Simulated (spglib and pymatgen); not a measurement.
Sm$_{3}$Ir: a form to analyse

Space group Pnma (No. 62); a = 7.2829 Å, b = 9.6954 Å, c = 6.4869 Å, α = β = γ = 90.00°

| atom | site | symmetry | x | y | z |
|---|---|---|---|---|---|
| Sm | 4c | .m. | 0.0381 | 0.2500 | 0.1403 |
| Sm | 8d | 1 | 0.1712 | 0.0650 | 0.6754 |
| Ir | 4c | .m. | 0.1193 | 0.7500 | 0.4439 |

Problem. List the strongest reflections for Cu Kα radiation (λ = 1.54184 Å).

Solution. Simulated powder pattern, Cu Kα, λ = 1.54184 Å (kinematic, ideal powder, no thermal factors, no anomalous dispersion; the 30 strongest lines at most, above 1 %, up to 2θ = 90°):

```
2θ (°)  I/Imax (%)    hkl
------  ----------  -----
18.30           22  (020)
18.32           25  (101)
20.50           35  (111)
29.60           37  (211)
30.16           19  (102)
30.71           46  (220)
30.91           61  (031)
31.57          100  (112)
33.23           32  (022)
33.33           74  (131)
33.74           80  (221)
35.51           36  (122)
37.09           22  (040)
37.20           53  (230)
38.30           36  (212)
39.64           36  (301)
40.76           28  (311)
47.72           35  (123)
48.98           14  (331)
52.18           19  (401)
52.44           14  (133)
55.14           17  (332)
55.53           13  (251)
56.74           28  (152)
56.99           20  (060)
57.04           13  (303)
58.15           14  (430)
58.29           17  (104)
61.23           17  (252)
76.55           19  (334)
```

Structure: Materials Project mp-7342, relaxed with DFT. (spglib and pymatgen; tolerance 0.01 Å.)
